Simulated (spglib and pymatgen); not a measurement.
```cif
data_Ce4Zn34
_chemical_formula_sum 'Ce4 Zn34'
_space_group_name_H-M_alt 'P63/mmc'
_space_group_IT_number 194
_space_group_name_Hall '-P 6c 2c'
_cell_length_a 8.98698
_cell_length_b 8.98698
_cell_length_c 8.80803
_cell_angle_alpha 90.000
_cell_angle_beta 90.000
_cell_angle_gamma 120.000
loop_
_atom_site_label
_atom_site_type_symbol
_atom_site_symmetry_multiplicity
_atom_site_Wyckoff_symbol
_atom_site_fract_x
_atom_site_fract_y
_atom_site_fract_z
_atom_site_occupancy
Ce1 Ce 2 d 0.66667 0.33333 0.25000 1
Ce2 Ce 2 b 0.00000 0.00000 0.25000 1
Zn1 Zn 12 j 0.04045 0.37022 0.25000 1
Zn2 Zn 6 g 0.50000 0.50000 0.50000 1
Zn3 Zn 4 f 0.33333 0.66667 0.10066 1
Zn4 Zn 12 k 0.32408 0.16204 0.02210 1
```

Compute the powder pattern for Cu Kα radiation (λ = 1.54184 Å).

Simulated powder pattern, Cu Kα, λ = 1.54184 Å (kinematic, ideal powder, no thermal factors, no anomalous dispersion; the 30 strongest lines at most, above 1 %, up to 2θ = 90°):

```json
[
 {"2θ (°)": "28.38", "I/Imax (%)": "23", "hkl": "(1 1 -2 2)"},
 {"2θ (°)": "30.66", "I/Imax (%)": "4.8", "hkl": "(2 0 -2 2)"},
 {"2θ (°)": "32.08", "I/Imax (%)": "7.2", "hkl": "(2 1 -3 1)"},
 {"2θ (°)": "32.60", "I/Imax (%)": "4.9", "hkl": "(1 0 -1 3)"},
 {"2θ (°)": "34.57", "I/Imax (%)": "38", "hkl": "(3 0 -3 0)"},
 {"2θ (°)": "36.74", "I/Imax (%)": "9.1", "hkl": "(2 1 -3 2)"},
 {"2θ (°)": "38.41", "I/Imax (%)": "41", "hkl": "(2 0 -2 3)"},
 {"2θ (°)": "40.14", "I/Imax (%)": "61", "hkl": "(2 2 -4 0)"},
 {"2θ (°)": "40.35", "I/Imax (%)": "100", "hkl": "(3 0 -3 2)"},
 {"2θ (°)": "40.99", "I/Imax (%)": "34", "hkl": "(0004)"},
 {"2θ (°)": "43.55", "I/Imax (%)": "13", "hkl": "(2 1 -3 3)"},
 {"2θ (°)": "45.31", "I/Imax (%)": "37", "hkl": "(2 2 -4 2)"},
 {"2θ (°)": "45.89", "I/Imax (%)": "6.0", "hkl": "(1 1 -2 4)"},
 {"2θ (°)": "47.88", "I/Imax (%)": "5.4", "hkl": "(4 0 -4 1)"},
 {"2θ (°)": "52.28", "I/Imax (%)": "5.9", "hkl": "(3 2 -5 1)"},
 {"2θ (°)": "54.67", "I/Imax (%)": "6.5", "hkl": "(3 0 -3 4)"},
 {"2θ (°)": "58.22", "I/Imax (%)": "11", "hkl": "(4 1 -5 2)"},
 {"2θ (°)": "58.71", "I/Imax (%)": "15", "hkl": "(2 2 -4 4)"},
 {"2θ (°)": "60.71", "I/Imax (%)": "11", "hkl": "(3 2 -5 3)"},
 {"2θ (°)": "61.34", "I/Imax (%)": "5.8", "hkl": "(2 1 -3 5)"},
 {"2θ (°)": "65.86", "I/Imax (%)": "15", "hkl": "(3 3 -6 2)"},
 {"2θ (°)": "67.07", "I/Imax (%)": "4.3", "hkl": "(1 1 -2 6)"},
 {"2θ (°)": "71.78", "I/Imax (%)": "9.0", "hkl": "(4 2 -6 3)"},
 {"2θ (°)": "72.93", "I/Imax (%)": "19", "hkl": "(6 0 -6 0)"},
 {"2θ (°)": "74.23", "I/Imax (%)": "20", "hkl": "(3 0 -3 6)"},
 {"2θ (°)": "75.30", "I/Imax (%)": "4.8", "hkl": "(5 1 -6 3)"},
 {"2θ (°)": "75.87", "I/Imax (%)": "4.8", "hkl": "(3 2 -5 5)"},
 {"2θ (°)": "86.67", "I/Imax (%)": "9.3", "hkl": "(4 4 -8 0)"},
 {"2θ (°)": "87.22", "I/Imax (%)": "13", "hkl": "(6 0 -6 4)"},
 {"2θ (°)": "87.92", "I/Imax (%)": "6.2", "hkl": "(4 1 -5 6)"}
]
```

Structure: Materials Project mp-978252, relaxed with DFT. Analysis: spglib and pymatgen, 0.01 Å.
